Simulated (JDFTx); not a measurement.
System: ScAu2(001) (I4/mmm bulk; lattice of mp-1018148, not re-optimised at this level), 1x1 cell of 10 atoms in 10 planes (Sc outermost, slab composition Sc4Au6), area 12.56 Å² a face, 13.2 Å between the outermost planes in a cell 29.2 Å high; k mesh 6×6×1, Fermi width 0.01 Ha, no spin polarisation. Whether this polymorph is the ambient one wasn't checked. Neither spin polarisation nor a larger cell was tried.

Computed with JDFTx (a modified build): PBE, GBRV ultrasoft potentials, plane waves to 20/100 Ha. Vacuum. The outer atoms relax from bulk positions, keeping the cell's symmetry; the lattice is not PBE's own optimum in this code, and that strain can shift the moves by a few hundredths of an ångström. Input:

```
lattice \
  6.6975484336 0.0000000000 0.0000000000 \
  0.0000000000 6.6975484336 0.0000000000 \
  0.0000000000 0.0000000000 55.1800028391
coords-type Lattice
ion Au 0.0000000000 0.0000000000 -0.1764088840 0
ion Au 0.5000000000 0.5000000000 -0.1241736510 0
ion Au 0.5000000000 0.5000000000 -0.0261176160 0
ion Au 0.0000000000 0.0000000000 0.0261176160 0
ion Au 0.0000000000 0.0000000000 0.1241736510 0
ion Au 0.5000000000 0.5000000000 0.1764088840 0
ion Sc 0.5000000000 0.5000000000 -0.2254369010 1
ion Sc 0.0000000000 0.0000000000 -0.0751456340 0
ion Sc 0.5000000000 0.5000000000 0.0751456340 0
ion Sc 0.0000000000 0.0000000000 0.2254369010 1
ion-species pseudo/au_pbe_v1.upf
ion-species pseudo/sc_pbe_v1.upf
elec-cutoff 20 100
elec-ex-corr gga-PBE
coulomb-interaction Slab 001
coulomb-truncation-embed 0 0 0
kpoint-folding 6 6 1
elec-smearing Fermi 0.01
lcao-params 10
elec-n-bands 72
electronic-scf nIterations 100 energyDiffThreshold 1e-07
ionic-minimize nIterations 10 energyDiffThreshold 1e-5 knormThreshold 4e-4
dump-name vac.$VAR
dump End State Ecomponents EigStats BandEigs Forces ElecDensity IonicPositions Fillings Kpoints Dtot
```

**Question.** How far do the free atoms of the upper face move along the normal, and how much energy is released?

**Answer.** Sc (atom 10) -0.17 Å (positive: outward). The free energy falls by 0.141 eV per cell, 90 mJ/m².
